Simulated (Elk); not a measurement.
# CrIn4: moments or none, part 2 of 3

Wanted: the moments of CrIn4 and the energy gained by spin polarisation.

Elk 11.2.3 (patched build); LDA (Perdew-Wang); all-electron APW+lo, Dirac cores, scalar-relativistic bands.

So far. Step 2 (Run 1 (ferro +)): After 59 cycles the seed has died away: no moment is left.

## 3. Run 2 (no spin polarisation)

A run without seeds gives the energy of the state without moments.

The input, elk.in:

```
tasks
  0

xctype
  3

rgkmax
  7.0

nempty
  5

swidth
  0.0005

epsengy
  1e-05

maxscl
  100

lmaxi
  2

sppath
  './'

avec
  -5.68571347747 5.68571347747 5.68571347747
  5.68571347747 -5.68571347747 5.68571347747
  5.68571347747 5.68571347747 -5.68571347747

atoms
  2
  'Cr.in'
  1
  0.0000000000 0.0000000000 0.0000000000   0.000000 0.000000 0.000000
  'In.in'
  4
  0.0000000000 0.0000000000 0.5000000000   0.000000 0.000000 0.000000
  0.0000000000 0.5000000000 0.0000000000   0.000000 0.000000 0.000000
  0.5000000000 0.0000000000 0.0000000000   0.000000 0.000000 0.000000
  0.5000000000 0.5000000000 0.5000000000   0.000000 0.000000 0.000000

ngridk
  4 4 4
```

Launch:

```
$ OMP_NUM_THREADS=2 elk
```

Numbers of over 12 decimals in the logs are rounded to 6 here.

What it wrote:

```text
Warning(gndstate): core states of species 2 leak from the muffin-tin :   0.1877726906E-03

--- INFO.OUT ---
┌─────────────────────────┐
│ Elk code version 11.2.3 │
└─────────────────────────┘

All units are atomic (Hartree, Bohr, etc.)

┌─────────────────────────────────────────────────┐
│ Ground-state run starting from atomic densities │
└─────────────────────────────────────────────────┘

Lattice vectors :
  -5.685713477       5.685713477       5.685713477
   5.685713477      -5.685713477       5.685713477
   5.685713477       5.685713477      -5.685713477

Species : 1 (Cr)
 parameters loaded from : Cr.in
 name : chromium
 nuclear charge    :   -24.00000000
 electronic charge :    24.00000000
 atomic mass :    94783.09202
 muffin-tin radius :    2.339506709
 number of radial points in muffin-tin :    497
 inner part over the whole radius :   0.9932662019E-02
 number on inner part of muffin-tin    :    350
 approximate nuclear radius :   0.6987106690E-04
 number of mesh points to nuclear radius :    165
 atomic positions (lattice), magnetic fields (Cartesian) :
  1 :   0.00000000  0.00000000  0.00000000    0.00000000  0.00000000  0.00000000

Species : 2 (In)
 parameters loaded from : In.in
 name : indium
 nuclear charge    :   -49.00000000
 electronic charge :    49.00000000
 atomic mass :    209300.4102
 muffin-tin radius :    2.534465601
 number of radial points in muffin-tin :    597
 inner part over the whole radius :   0.9882925111E-02
 number on inner part of muffin-tin    :    425
 approximate nuclear radius :   0.8768807633E-04
 number of mesh points to nuclear radius :    214
 atomic positions (lattice), magnetic fields (Cartesian) :
  1 :   0.00000000  0.00000000  0.50000000    0.00000000  0.00000000  0.00000000
  2 :   0.00000000  0.50000000  0.00000000    0.00000000  0.00000000  0.00000000
  3 :   0.50000000  0.00000000  0.00000000    0.00000000  0.00000000  0.00000000
  4 :   0.50000000  0.50000000  0.50000000    0.00000000  0.00000000  0.00000000

Total number of atoms per unit cell :    5
Total muffin-tin volume :    326.4136662
 ratio of muffin-tin to unit cell volume :   0.4439698019

Spin treatment :
 spin-unpolarised

Number of Bravais lattice symmetries :   48
Number of crystal symmetries         :   48
Crystal has inversion symmetry
Real symmetric eigensolver will be used

k-point grid :      4     4     4
k-point offset :    0.000000000       0.000000000       0.000000000
k-point set is reduced with full crystal symmetry group
Total number of k-points :        8

Muffin-tin radius times maximum |G+k| :    7.000000000
 using average radius
Maximum |G+k| for APW functions       :    2.805078513
Maximum (1/2)|G+k|²                   :    3.934232732
Maximum |G| for potential and density :    12.00000000
Constant for pseudocharge density :    8
 order of it for each species :   15  15
 order of it for pair densities of each species (exact exchange by exxq0 0: 15) :    8  10
Radial integration step length :    1

G-vector grid sizes :     40    40    40
Number of G-vectors :    21457

Maximum angular momentum used for
 APW functions            :    8
 outer part of muffin-tin :    6
 inner part of muffin-tin :    2

Number of empty states         :     25
Total number of valence states :     71
Total number of core states    :    130

Third-order local-orbitals added for an l without core states : T
Total number of local-orbitals :     91

Exchange-correlation functional :      3     0     0
 Perdew-Wang/Ceperley-Alder, Phys. Rev. B 45, 13244 (1992)
 gradient requirement :    0
 local density approximation (LDA)

Smearing type :    3
 Fermi-Dirac
Smearing width :   0.5000000000E-03
Effective electronic temperature (K) :    157.8875124

Mixing type :    3
 Broyden mixing, J. Phys. A: Math. Gen. 17, L317 (1984)

Kohn-Sham potential initialised from atomic data

┌──────────────────────────────┐
│ Self-consistent loop started │
└──────────────────────────────┘

┌─────────────────┐
│ Loop number : 1 │
└─────────────────┘

Energies :
 Fermi                       :     0.122282
 sum of occupied eigenvalues :     -14776.398546312
 electron kinetic            :      25744.233379959
 core electron kinetic       :      24805.599948082
 Coulomb                     :     -49640.720504356
 Coulomb potential           :     -39638.066674838
 nuclear-nuclear             :     -2654.3421269915
 electron-nuclear            :     -54401.868909671
 Hartree                     :      7415.4905323065
 Madelung                    :     -29821.687166936
 xc potential                :     -882.56525143200
 exchange                    :     -644.73364939275
 correlation                 :     -20.750328774713
 electron entropic           :    -0.29836740604360E-04
 total energy                :     -24561.971132401

Density of states at Fermi energy :    41.66668824
 (states/Hartree/unit cell)

Estimated indirect band gap :   0.1174520485E-01
 from k-point 1 to k-point 1
Estimated direct band gap   :   0.1174520485E-01
 at k-point 1

Charges :
 core                        :    130.0000000
 valence                     :    90.00000000
 interstitial                :    7.776903862
 muffin-tins (core leakage)
  species : 1 (Cr)
   atom 1                    :    22.78294742     ( -0.3553535038E-05)
  species : 2 (In)
   atom 1                    :    47.36003718     (  0.1972205431E-03)
   atom 2                    :    47.36003718     (  0.1972205431E-03)
   atom 3                    :    47.36003718     (  0.1972205431E-03)
   atom 4                    :    47.36003718     (  0.1972205431E-03)
 total in muffin-tins        :    212.2230961
 total calculated charge     :    219.9984624
 total charge                :    220.0000000
 error                       :   0.1537620154E-02

[... earlier loops left out ...]

┌──────────────────┐
│ Loop number : 18 │
└──────────────────┘

Energies :
 Fermi                       :     0.214767
 sum of occupied eigenvalues :     -14762.852549578
 electron kinetic            :      25755.403584644
 core electron kinetic       :      24807.131481210
 Coulomb                     :     -49650.507443137
 Coulomb potential           :     -39635.105586691
 nuclear-nuclear             :     -2654.3421269915
 electron-nuclear            :     -54424.328385984
 Hartree                     :      7428.1630698387
 Madelung                    :     -29832.954649791
 xc potential                :     -883.15054753088
 exchange                    :     -645.32605432738
 correlation                 :     -20.764741871416
 electron entropic           :    -0.70466861234885E-04
 total energy                :     -24561.194725159

Density of states at Fermi energy :    60.65228551
 (states/Hartree/unit cell)

Estimated indirect band gap :   0.1666255228E-01
 from k-point 5 to k-point 1
Estimated direct band gap   :   0.2476563533E-01
 at k-point 1

Charges :
 core                        :    130.0000000
 valence                     :    90.00000000
 interstitial                :    7.675309911
 muffin-tins (core leakage)
  species : 1 (Cr)
   atom 1                    :    22.79711354     ( -0.3553537178E-05)
  species : 2 (In)
   atom 1                    :    47.38189414     (  0.1877726906E-03)
   atom 2                    :    47.38189414     (  0.1877726906E-03)
   atom 3                    :    47.38189414     (  0.1877726906E-03)
   atom 4                    :    47.38189414     (  0.1877726906E-03)
 total in muffin-tins        :    212.3246901
 total calculated charge     :    219.9985597
 total charge                :    220.0000000
 error                       :   0.1440289848E-02

┌──────────────────────────────┐
│ Self-consistent loop stopped │
└──────────────────────────────┘

Warning : core states of species 2 leak from the muffin-tin :   0.1877726906E-03

Wrote STATE.OUT
```

Run time: 12 s. Hardware: 2 threads of Arm Neoverse V1, shared host; peak memory 0.09 GiB.

This step gave:

- density of states at the Fermi level: 2.229 states/eV/cell
- final state: non-magnetic (no spin polarisation)

It ends in the same state without moments as the first start; the 0.52 meV between them is numerical noise.

## 4. An attempt with other settings

An input with a fault is tried, to see how the program answers.

The input, elk.in:

```
tasks
  0

xctype
  3

rgkmax
  7.0

nempty
  5

swidth
  0.0005

reducebf
  0.5

epsengy
  1e-05

maxscl
  60

lmaxi
  2

spinpol
  .true.

sppath
  './'

avec
  -5.68571347747 5.68571347747 5.68571347747
  5.68571347747 -5.68571347747 5.68571347747
  5.68571347747 5.68571347747 -5.68571347747

atoms
  2
  'Cr.in'
  1
  0.0000000000 0.0000000000 0.0000000000   0.000000 0.000000 0.000000
  'In.in'
  4
  0.0000000000 0.0000000000 0.5000000000   0.000000 0.000000 0.000000
  0.0000000000 0.5000000000 0.0000000000   0.000000 0.000000 0.000000
  0.5000000000 0.0000000000 0.0000000000   0.000000 0.000000 0.000000
  0.5000000000 0.5000000000 0.5000000000   0.000000 0.000000 0.000000

ngridk
  4 4 4
```

Launch:

```
$ OMP_NUM_THREADS=2 elk
```

What it wrote:

```text
Warning(init1): few empty states an atom for a second variation :    5.000000000
 they are its basis, with spin, DFT+U, afieldc (12 by default), in Hartree-Fock and RDMFT; 30 and more for pressures
Warning(gndstate): core states of species 2 leak from the muffin-tin :   0.1877726902E-03

--- INFO.OUT ---
┌─────────────────────────┐
│ Elk code version 11.2.3 │
└─────────────────────────┘

All units are atomic (Hartree, Bohr, etc.)

┌─────────────────────────────────────────────────┐
│ Ground-state run starting from atomic densities │
└─────────────────────────────────────────────────┘

Lattice vectors :
  -5.685713477       5.685713477       5.685713477
   5.685713477      -5.685713477       5.685713477
   5.685713477       5.685713477      -5.685713477

Species : 1 (Cr)
 parameters loaded from : Cr.in
 name : chromium
 nuclear charge    :   -24.00000000
 electronic charge :    24.00000000
 atomic mass :    94783.09202
 muffin-tin radius :    2.339506709
 number of radial points in muffin-tin :    497
 inner part over the whole radius :   0.9932662019E-02
 number on inner part of muffin-tin    :    350
 approximate nuclear radius :   0.6987106690E-04
 number of mesh points to nuclear radius :    165
 atomic positions (lattice), magnetic fields (Cartesian) :
  1 :   0.00000000  0.00000000  0.00000000    0.00000000  0.00000000  0.00000000

Species : 2 (In)
 parameters loaded from : In.in
 name : indium
 nuclear charge    :   -49.00000000
 electronic charge :    49.00000000
 atomic mass :    209300.4102
 muffin-tin radius :    2.534465601
 number of radial points in muffin-tin :    597
 inner part over the whole radius :   0.9882925111E-02
 number on inner part of muffin-tin    :    425
 approximate nuclear radius :   0.8768807633E-04
 number of mesh points to nuclear radius :    214
 atomic positions (lattice), magnetic fields (Cartesian) :
  1 :   0.00000000  0.00000000  0.50000000    0.00000000  0.00000000  0.00000000
  2 :   0.00000000  0.50000000  0.00000000    0.00000000  0.00000000  0.00000000
  3 :   0.50000000  0.00000000  0.00000000    0.00000000  0.00000000  0.00000000
  4 :   0.50000000  0.50000000  0.50000000    0.00000000  0.00000000  0.00000000

Total number of atoms per unit cell :    5
Total muffin-tin volume :    326.4136662
 ratio of muffin-tin to unit cell volume :   0.4439698019

Spin treatment :
 spin-polarised
 global magnetic field (Cartesian) :    0.000000000       0.000000000       0.000000000
 collinear magnetisation in z-direction

Number of Bravais lattice symmetries :   48
Number of crystal symmetries         :   48
Crystal has inversion symmetry
Real symmetric eigensolver will be used

k-point grid :      4     4     4
k-point offset :    0.000000000       0.000000000       0.000000000
k-point set is reduced with full crystal symmetry group
Total number of k-points :        8

Muffin-tin radius times maximum |G+k| :    7.000000000
 using average radius
Maximum |G+k| for APW functions       :    2.805078513
Maximum (1/2)|G+k|²                   :    3.934232732
Maximum |G| for potential and density :    12.00000000
Constant for pseudocharge density :    8
 order of it for each species :   15  15
 order of it for pair densities of each species (exact exchange by exxq0 0: 15) :    8  10
Radial integration step length :    1

G-vector grid sizes :     40    40    40
Number of G-vectors :    21457

Maximum angular momentum used for
 APW functions            :    8
 outer part of muffin-tin :    6
 inner part of muffin-tin :    2

Number of empty states         :     25
Total number of valence states :    142
Total number of core states    :    130

Third-order local-orbitals added for an l without core states : T
Total number of local-orbitals :     91

Exchange-correlation functional :      3     0     0
 Perdew-Wang/Ceperley-Alder, Phys. Rev. B 45, 13244 (1992)
 gradient requirement :    0
 local density approximation (LDA)

Smearing type :    3
 Fermi-Dirac
Smearing width :   0.5000000000E-03
Effective electronic temperature (K) :    157.8875124

Mixing type :    3
 Broyden mixing, J. Phys. A: Math. Gen. 17, L317 (1984)

Kohn-Sham potential initialised from atomic data

┌──────────────────────────────┐
│ Self-consistent loop started │
└──────────────────────────────┘

[... earlier loops left out ...]

┌──────────────────┐
│ Loop number : 18 │
└──────────────────┘

Energies :
 Fermi                       :     0.214767
 sum of occupied eigenvalues :     -14762.852549562
 electron kinetic            :      25755.403584646
 core electron kinetic       :      24807.131481218
 Coulomb                     :     -49650.507443140
 Coulomb potential           :     -39635.105586702
 nuclear-nuclear             :     -2654.3421269915
 electron-nuclear            :     -54424.328385979
 Hartree                     :      7428.1630698305
 Madelung                    :     -29832.954649789
 xc potential                :     -883.15054750675
 xc effective B-field        :    -0.40274193799009E-29
 external B-field            :      0.000000
 exchange                    :     -645.32605432684
 correlation                 :     -20.764741871394
 electron entropic           :    -0.70466861233303E-04
 total energy                :     -24561.194725158
 (external B-field energy excluded from total)

Density of states at Fermi energy :    60.65228551
 (states/Hartree/unit cell)

Estimated indirect band gap :   0.1666255228E-01
 from k-point 5 to k-point 1
Estimated direct band gap   :   0.2476563536E-01
 at k-point 1

Charges :
 core                        :    130.0000000
 valence                     :    90.00000000
 interstitial                :    7.675309912
 muffin-tins (core leakage)
  species : 1 (Cr)
   atom 1                    :    22.79711354     ( -0.3553536823E-05)
  species : 2 (In)
   atom 1                    :    47.38189414     (  0.1877726902E-03)
   atom 2                    :    47.38189414     (  0.1877726902E-03)
   atom 3                    :    47.38189414     (  0.1877726902E-03)
   atom 4                    :    47.38189414     (  0.1877726902E-03)
 total in muffin-tins        :    212.3246901
 total calculated charge     :    219.9985597
 total charge                :    220.0000000
 error                       :   0.1440289847E-02

Moments :
 interstitial                :   0.4222374873E-14
 muffin-tins
  species : 1 (Cr)
   atom 1                    :   0.1407700709E-13
  species : 2 (In)
   atom 1                    :   0.1440721261E-14
   atom 2                    :   0.1440721261E-14
   atom 3                    :   0.1440721261E-14
   atom 4                    :   0.1440721261E-14
 total in muffin-tins        :   0.1983989213E-13
 total moment                :   0.2406226701E-13

┌──────────────────────────────┐
│ Self-consistent loop stopped │
└──────────────────────────────┘

Warning : core states of species 2 leak from the muffin-tin :   0.1877726902E-03

Wrote STATE.OUT
```

The job ended after 57 s (2 threads; peak memory 0.2 GiB; 1.8 min of CPU time).

The fault was no seed field for a magnet. It left little mark here: the run ends within 10 meV of the first one.

## 5. Ranking

These are free energies at a smearing of 0.0136 eV, so its entropy term is in the differences. They are divided by the number of seeded atoms, so that cells of unlike size compare.

Orders:

| start | final state | typed order kept | energy over the lowest (meV a seeded atom) | largest sphere moment (μB) | net moment (μB a primitive cell) | DOS at the Fermi level (states/eV a primitive cell) | mesh matched | CPU time (s) |
| --- | --- | --- | --- | --- | --- | --- | --- | --- |
| ferro + | non-magnetic | no | 0 | 0 | 0 | 2.229 | yes | 311.6 |
| no spin polarisation | non-magnetic | - | 0.5244 | 0 | 0 | 2.229 | yes | 20.61 |

(Continued in part 3 of 3.)

[Logs and program files are shortened in this print: banners, set-up blocks, solver, clock and traceback lines can be left out without a mark of their own.]

[Logs are printed without paths, hosts, clocks, repeated set-up lines and the standing remarks that a program may print on its own settings, such as how far it seeks lower states.]

[Hosts, paths, dates, database ids (printed as entryN), source tags and the programs' standing remarks are cut or masked in the printed files.]

[Where a cell is said to come from a database of computed structures, the database is the Materials Project.]
